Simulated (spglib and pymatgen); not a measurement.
Simulated powder pattern, Cu Kα1, λ = 1.54056 Å (kinematic, ideal powder, no thermal factors, no anomalous dispersion; the 14 strongest lines at most, above 1 %, up to 2θ = 90°):

| 2θ (°) | I/Imax (%) |
|---|---|
| 19.71 | 11 |
| 22.79 | 14 |
| 25.53 | 100 |
| 28.01 | 36 |
| 32.46 | 18 |
| 34.48 | 21 |
| 38.26 | 34 |
| 43.39 | 45 |
| 48.08 | 17 |
| 49.57 | 14 |
| 53.84 | 15 |
| 60.50 | 23 |
| 61.78 | 14 |
| 64.29 | 14 |

To which candidate does the pattern belong?
A. Sn2ClF3, P2₁3 (No. 198), a = b = c = 7.7962 Å, α = β = γ = 90.00°
B. Ba7(ClF6)2, P-6 (No. 174), a = b = 10.6844 Å, c = 4.1829 Å, α = β = 90.00°, γ = 120.00°
C. Ir(Cl2F3)2, P2₁/c (No. 14), a = 5.2002 Å, b = 11.0391 Å, c = 7.3434 Å, α = γ = 90.00°, β = 93.83°
D. Eu7(ClF6)2, P-6 (No. 174), a = b = 9.9768 Å, c = 3.8901 Å, α = β = 90.00°, γ = 120.00°

A, Sn2ClF3, P2₁3 (No. 198), a = b = c = 7.7962 Å, α = β = γ = 90.00°

Other candidates: Eu7(ClF6)2, DFT-relaxed, Materials Project mp-1190780; Ir(Cl2F3)2, DFT-relaxed, Materials Project mp-29870; Ba7(ClF6)2, DFT-relaxed, Materials Project mp-23547.

Structure: Materials Project mp-29252, relaxed with DFT. Analysis: spglib and pymatgen, 0.01 Å.
